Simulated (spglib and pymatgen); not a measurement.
Film: NbNi6Mo, Pmm2 (No. 25), a = 4.2145 Å, b = 5.0285 Å, c = 4.4693 Å, α = β = γ = 90.00°.

Substrate: Cu, Fm-3m (No. 225), a = b = c = 3.5774 Å, α = β = γ = 90.00°; face (110).

Question: How well do low-index faces of NbNi6Mo match Cu (110)? Give a small common cell within about 3 % in length and 1 % in angle.

Answer: This is not unique; one that fits is lattice matching after Zur and McGill, cells up to 250 Å², about 3 % in length and 1 % in angle, strain as put on the film; geometry alone, chemistry at the interface ignored.

```json
[
 {"film face": "(100)", "film meshes": "4", "substrate meshes": "10", "area (Å²)": "90.5", "side 1 (Å)": "5.06", "side 2 (Å)": "17.89", "angle (°)": "90.0", "strain 1 (%)": "+0.6", "strain 2 (%)": "+0.1"},
 {"film face": "(010)", "film meshes": "3", "substrate meshes": "6", "area (Å²)": "54.3", "side 1 (Å)": "4.38", "side 2 (Å)": "12.39", "angle (°)": "90.0", "strain 1 (%)": "-2.0", "strain 2 (%)": "-2.0"},
 {"film face": "(001)", "film meshes": "5", "substrate meshes": "12", "area (Å²)": "108.6", "side 1 (Å)": "5.06", "side 2 (Å)": "21.46", "angle (°)": "90.0", "strain 1 (%)": "+0.6", "strain 2 (%)": "+1.9"},
 {"film face": "(110)", "film meshes": "6", "substrate meshes": "19", "area (Å²)": "171.9", "side 1 (Å)": "13.14", "side 2 (Å)": "14.53", "angle (°)": "64.2", "strain 1 (%)": "+0.2", "strain 2 (%)": "-2.6"}
]
```

Cu: The structure is the DFT-relaxed one (GGA, GGA+U or r2SCAN) of Materials Project entry mp-30.

The structure is the DFT-relaxed one (GGA, GGA+U or r2SCAN) of Materials Project entry mp-1220426. (spglib and pymatgen; tolerance 0.01 Å.)
